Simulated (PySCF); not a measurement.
Gas-phase reaction: 3 BH2F → B2H6 + BF3

Method: PySCF energies plus ideal-gas RRHO corrections (1 bar). † marks an energy on the PBE0/def2-TZVP geometry and frequencies; other levels use their own. MP2 freezes the core. All species are closed-shell singlets. BH2F: computed as isolated molecules; such fragments, hydroxides, amides, oligomers or adducts are transient or little studied in the gas. MP2 isn't extrapolated to the basis-set limit.

ωB97M-V/def2-TZVP† gives ΔH°(298 K) = -171 kJ.

### Question
What do MP2/def2-SVP†, PBE/def2-SVP, BLYP/def2-TZVP† give?

### Answer
MP2/def2-SVP†: -167 kJ; PBE/def2-SVP: -192 kJ; BLYP/def2-TZVP†: -135 kJ. For scale, ΔH°(298 K) is -171 kJ at this level, -166 kJ at ωB97X-V/def2-TZVP†, and runs from -256 to -6 kJ over the 20 levels computed.
